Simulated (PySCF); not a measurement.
Gas-phase reaction: N₂ + 3 SiH₂ = SiH₂(NH₂)₂ + 2 Si

Computed with PySCF and rigid-rotor harmonic-oscillator thermochemistry at 1 bar. † marks an energy on the PBE0/def2-TZVP geometry and frequencies; other levels use their own. CCSD(T) freezes the core. Open shells (unrestricted): Si (multiplicity 3, electronic degeneracy 9); the rest are closed-shell singlets. Spin-orbit splitting is ignored; it lowers the true energy and changes the entropy of Si. No R ln 2 is added for the mirror-image form of SiH₂(NH₂)₂. SiH₂(NH₂)₂: computed as isolated molecules; such fragments, hydroxides, amides, oligomers or adducts are transient or little studied in the gas. CCSD(T) isn't extrapolated to the basis-set limit; its ΔH°(298 K) is -6.6 kJ in def2-SVP and -45.5 kJ in def2-TZVPP. The harmonic model lacks anharmonicity and excited electronic states, which grow with temperature; levels with a mode under 35 cm⁻¹ are left out. Internal rotation in SiH₂(NH₂)₂ is treated as a harmonic vibration of one conformer, which makes the entropy rough.

```tsv
level	ΔE electronic, kJ	ΔH°(298 K), kJ	ΔS°(298 K), J/K	ΔG°(800 K), kJ
CCSD(T)/def2-SVP†	-73	-7	-187	140
CCSD(T)/def2-TZVPP†	-111	-45	-187	102
HF/def2-TZVP†	-212	-146	-187	1
PBE/def2-SVP	-100	-36	-189	112
PBE/def2-TZVP†	-121	-55	-187	92
LDA/def2-TZVP†	-174	-108	-187	39
ωB97M-V/def2-TZVP†	-92	-26	-187	121
```
ΔH° is lowest at HF/def2-TZVP† and highest at CCSD(T)/def2-SVP†. No reference value is set beside these.
